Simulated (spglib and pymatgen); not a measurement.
Space group P2₁/m (No. 11); a = 5.745 Å, b = 10.798 Å, c = 6.409 Å, α = γ = 90.00°, β = 104.42°

```
atom  site  symmetry       x       y       z
----  ----  --------  ------  ------  ------
La      2e         m  0.2247  0.2500  0.1986
La      4f         1  0.3119  0.0424  0.6971
V       2e         m  0.1918  0.7500  0.4699
H       2e         m  0.3752  0.7500  0.0939
H       4f         1  0.1563  0.5396  0.0980
O       2e         m  0.0637  0.7500  0.1928
O       2e         m  0.5467  0.7500  0.0961
O       4f         1  0.0088  0.6276  0.5938
O       4f         1  0.5415  0.1321  0.4586
O       4f         1  0.2663  0.0227  0.0675
```

Problem. Which lines does a powder of this crystal give with Cu Kα radiation (λ = 1.54184 Å)?

Solution. Simulated powder pattern, Cu Kα, λ = 1.54184 Å (kinematic, ideal powder, no thermal factors, no anomalous dispersion; the 30 strongest lines at most, above 1 %, up to 2θ = 90°):

| 2θ (°) | d (Å) | I/Imax (%) | hkl |
|---|---|---|---|
| 14.27 | 6.207 | 21 | (001) |
| 17.93 | 4.946 | 48 | (110) |
| 22.95 | 3.875 | 21 | (120) |
| 24.89 | 3.577 | 85 | (-1 2 1) |
| 25.39 | 3.508 | 16 | (111) |
| 28.67 | 3.114 | 47 | (031) |
| 28.77 | 3.104 | 16 | (002) |
| 29.21 | 3.057 | 100 | (121) |
| 29.25 | 3.053 | 32 | (-1 0 2) |
| 30.42 | 2.938 | 25 | (-1 1 2) |
| 31.11 | 2.874 | 23 | (-1 3 1) |
| 31.80 | 2.814 | 15 | (-2 0 1) |
| 32.17 | 2.782 | 26 | (200) |
| 33.19 | 2.699 | 26 | (040) |
| 33.72 | 2.658 | 17 | (-1 2 2) |
| 37.46 | 2.400 | 15 | (112) |
| 38.62 | 2.331 | 11 | (201) |
| 40.70 | 2.217 | 23 | (-2 3 1) |
| 45.03 | 2.013 | 27 | (150) |
| 46.41 | 1.957 | 15 | (231) |
| 46.90 | 1.937 | 19 | (240) |
| 47.03 | 1.932 | 27 | (023) |
| 49.12 | 1.855 | 11 | (202)+(300) |
| 49.94 | 1.826 | 11 | (-1 3 3) |
| 50.89 | 1.794 | 19 | (-2 2 3) |
| 50.91 | 1.794 | 10 | (033) |
| 51.56 | 1.773 | 12 | (052) |
| 51.86 | 1.763 | 12 | (-1 5 2) |
| 52.14 | 1.754 | 19 | (320)+(222) |
| 56.70 | 1.624 | 13 | (152) |

Structure: Materials Project mp-1194534, relaxed with DFT. (spglib and pymatgen; tolerance 0.01 Å.)
